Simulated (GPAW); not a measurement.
# 1 ML Fe on Ta(001), 2 substrate layers: exchange couplings by hand from total energies

Aim: get Heisenberg couplings of 1 ML Fe on Ta(001), 2 substrate layers from the energies of collinear orders, with pencil and paper, and test them on an order left out of the fit.

Program: GPAW 26.7.0. Level of theory: LDA; plane waves with GPAW's PAW setups, scalar-relativistic. Results are calculated unless marked as measured.

**1. Set-up**

The cell holds 3 atoms: 2 Ta and 1 Fe. Its edges and angles: a = 3.303 Å, b = 3.303 Å, c = 16.987 Å, α = 90.0°, β = 90.0°, γ = 90.0°. pseudomorphic film on the substrate's lattice, hard-sphere layer spacings, unrelaxed, 14 A of vacuum. Vacuum lies along c.

Structure file:

```cif
data_structure
_symmetry_space_group_name_H-M 'P 1'
_symmetry_Int_Tables_number 1
_cell_length_a 3.3026
_cell_length_b 3.3026
_cell_length_c 16.9865
_cell_angle_alpha 90.000
_cell_angle_beta 90.000
_cell_angle_gamma 90.000
_cell_volume 185.27
loop_
_atom_site_label
_atom_site_type_symbol
_atom_site_fract_x
_atom_site_fract_y
_atom_site_fract_z
_atom_site_occupancy
Ta1 Ta 0.00000 0.00000 0.41209 1
Ta2 Ta 0.50000 0.50000 0.50930 1
Fe3 Fe 0.00000 0.00000 0.58791 1
```

**2. The parallel order**

All energies count from this run.

order1.py reads:

```python
import json
import numpy as np
from ase import Atoms
from ase.parallel import paropen, parprint
from gpaw import GPAW

atoms = Atoms(['Ta', 'Ta', 'Fe'],
    cell=[[3.30256, 0.0, 0.0],
         [0.0, 3.30256, 0.0],
         [0.0, 0.0, 16.98654]],
    scaled_positions=[[0.0, 0.0, 0.412091],
         [0.5, 0.5, 0.509302],
         [0.0, 0.0, 0.587909]],
    pbc=True,
    magmoms=[0.0, 0.0, 2.8])
atoms.calc = GPAW(mode={'name': 'pw', 'ecut': 550},
    xc='LDA',
    kpts={'size': (8, 8, 1), 'gamma': True},
    occupations={'name': 'fermi-dirac', 'width': 0.05},
    convergence={'density': 1e-05, 'energy': 1e-05},
    maxiter=200,
    symmetry={'tolerance': 1e-4},
    txt='order1.txt')
e = atoms.get_potential_energy(force_consistent=True)
res = {'free_energy': e, 'energy_sigma0': atoms.get_potential_energy(), 'fermi_energy': atoms.calc.get_fermi_level()}
res['moments'] = atoms.get_magnetic_moments().tolist()
res['total'] = atoms.get_magnetic_moment()
parprint('site moments (muB):', np.round(res['moments'], 3))
parprint(f"total moment: {res['total']:.3f} muB")
parprint(f'free energy: {e:.6f} eV')
atoms.calc.write('order1.gpw')
n = atoms.calc.get_pseudo_density()
up, down = (atoms.calc.get_pseudo_density(spin=i) for i in (0, 1))
np.savez('grids.npz', density=n, spin=up - down)
with paropen('results.json', 'w') as f:
    json.dump(res, f)
```

Started as:

```console
> OMP_NUM_THREADS=1 mpirun -n 2 gpaw python order1.py > order1.log
```

The log of the run:

```text
site moments (muB): [-2.000e-03 -2.570e-01  2.155e+00]
total moment: 1.996 muB
free energy: -27.407871 eV

--- order1.txt ---
Input parameters:
  mode=PW(ecut=550),
  convergence={'density': 1e-05, 'energy': 1e-05},
  kpts=MonkhorstPack(size=(8, 8, 1), gamma=True),
  maxiter=200,
  occupations=Occupations(name='fermi-dirac', width=0.05),
  symmetry=Symmetry(tolerance=0.0001),
  xc=XC(name='LDA')

[...]
|         13 |        -1.929 |     1.000 |        -0.418 |     0.999 |
[...]
|         22 |         2.695 |     0.000 |         2.756 |     0.000 |
|         23 |         2.695 |     0.000 |         2.756 |     0.000 |
|         24 |         3.175 |     0.000 |         3.332 |     0.000 |
|        ... |               |           |               |           |
|         26 |         4.320 |     0.000 |         4.329 |     0.000 |

No gap
No difference between direct/indirect transitions

[key lines of the parts left out:]
Free energy:     -27.407871
Converged in 20 steps
dipole moment: (-19.971187, -19.971187, -0.013068)  # |e|*Ang
Fermi level: -0.040
```

Elapsed: 2.1 min, on 2 MPI ranks of Arm Neoverse N1, shared host; peak memory 0.54 GiB; 4.2 min of CPU time.

Spin moment in the augmentation sphere by atom:

| atom | spin moment in the augmentation sphere (μB) |
| --- | --- |
| Ta1 | 0.00 |
| Ta2 | -0.26 |
| Fe3 | 2.16 |

Read from the output:

```yaml
magnetization: 1.996 μB
final_state: ferromagnetic
```

After 20 cycles the largest moment stands at 2.16 μB.

**3. The orders used for the fit**

The other orders were run with the same settings, on meshes that hold the same points. Free energies (smearing 0.05 eV, its entropy term included) are divided by the number of Fe atoms; q is in fractions of the reciprocal vectors of the first run's cell.

| order | atoms | mesh | free energy (eV) | eV per Fe | largest moment (μB) |
| --- | --- | --- | --- | --- | --- |
| F + | 3 | 8×8×1 | -27.4079 | -27.4079 | 2.16 |
| AF q=(0,1/2,0) +- | 6 | 8×4×1 | -54.7468 | -27.3734 | 2.20 |

**4. Counting neighbours**

With E = −Σ J e_i·e_j over ordered pairs of unit vectors, turning a neighbour from parallel to opposed costs 2J a Fe atom. So an order lies 2 Σ n J over the parallel one, n being the opposed neighbours in each shell.

| shell | distance (Å) | neighbours | opposed in AF q=(0,1/2,0) +- | opposed in AF q=(1/2,1/2,0) +- |
| --- | --- | --- | --- | --- |
| J1 | 3.30 | 4 | 2 | 4 |
| J2 | 4.67 | 4 | 4 | 0 |

Only J1 is kept.

**5. Solving**

```
2 × 2 × J1 = +34.47 meV    (AF q=(0,1/2,0) +-)
J1 = +8.62 meV
```

**6. The test**

The couplings now give the orders that were left out:

```
2 × 4 × (+8.62) = +68.96 meV    (AF q=(1/2,1/2,0) +-)
```

The runs themselves:

| order | atoms | mesh | free energy (eV) | eV per Fe | largest moment (μB) | over the parallel order (meV) | foretold (meV) |
| --- | --- | --- | --- | --- | --- | --- | --- |
| AF q=(1/2,1/2,0) +- | 6 | 4×8×1 | -54.7521 | -27.3761 | 2.23 | +31.80 | +68.96 |

**7. One more shell**

The miss asks for the next shell, which takes one more order into the fit and leaves none for a test.

```
2 × 2 × J1 + 2 × 4 × J2 = +34.47 meV    (AF q=(0,1/2,0) +-)
2 × 4 × J1 = +31.80 meV    (AF q=(1/2,1/2,0) +-)
J1 = +3.98 meV
J2 = +2.32 meV
```

**8. Results**

| Item | Value |
| --- | --- |
| J1 (Fe–Fe at 3.30 Å) | 8.62 meV |
| largest miss on the orders left out | 37 meV |
| J1 with 2 shells | 3.98 meV |
| J2 with 2 shells | 2.32 meV |

What this shows: The model misses the order left out by 37 meV, 108 % of the span of the orders, so it fails: these couplings alone don't describe the crystal. With the next shell added the couplings are J1 = +3.98 and J2 = +2.32 meV, untested. The first dropped shell that the test feels is J2 at 4.67 Å. The site moments spread by 3.6 % over the orders. In a metal couplings reach far, and the mesh was not tested. The couplings are effective ones: further shells with opposed neighbours are folded into them or show in the miss. No mean-field temperature is given: it needs a model that holds, an unfrustrated order and couplings in all three dimensions.

[Logs and program files are shortened in this print: banners, set-up blocks, solver, clock and traceback lines can be left out without a mark of their own.]

[Logs are printed without paths, hosts, clocks, repeated set-up lines and the standing remarks that a program may print on its own settings, such as how far it seeks lower states.]

[Hosts, paths, dates, database ids (printed as entryN), source tags and the programs' standing remarks are cut or masked in the printed files.]

[Where a cell is said to come from a database of computed structures, the database is the Materials Project.]
